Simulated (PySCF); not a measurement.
Gas-phase reaction: 2 TaCl₅ + NH₃ + NH = 2 TaCl₄NH₂ + 2 Cl

Method: PySCF energies plus ideal-gas RRHO corrections (1 bar). † marks an energy on the PBE0/def2-TZVP geometry and frequencies; other levels use their own. CCSD(T) freezes the core. Open shells (unrestricted): NH (multiplicity 3), Cl (multiplicity 2, electronic degeneracy 6); the rest are closed-shell singlets. Spin-orbit splitting is ignored; it lowers the true energy and changes the entropy of Cl. Ta: scalar-relativistic def2 core potential, no spin-orbit coupling. TaCl₄NH₂: computed as isolated molecules; such fragments, hydroxides, amides, oligomers or adducts are transient or little studied in the gas. CCSD(T) isn't extrapolated to the basis-set limit. The harmonic model lacks anharmonicity and excited electronic states, which grow with temperature; levels with a mode under 35 cm⁻¹ are left out. Soft modes under 120 cm⁻¹ make the harmonic entropy rough for TaCl₅, TaCl₄NH₂.

```csv
level,"ΔE electronic, kJ","ΔH°(298 K), kJ","ΔS°(298 K), J/K","ΔG°(600 K), kJ"
CCSD(T)/def2-SVP†,11,25,-27,40
HF/def2-TZVP†,45,59,-27,74
PBE/def2-SVP,44,57,-23,70
PBE/def2-TZVP†,59,74,-27,89
PBE0/def2-SVP†,34,49,-27,64
PBE0/def2-TZVP,53,68,-27,83
r2SCAN/def2-TZVP†,66,81,-27,96
LDA/def2-TZVP†,44,59,-27,74
ωB97M-V/def2-TZVP†,39,54,-27,69
```
ΔH° is lowest at CCSD(T)/def2-SVP† and highest at r2SCAN/def2-TZVP†. No reference value is set beside these.
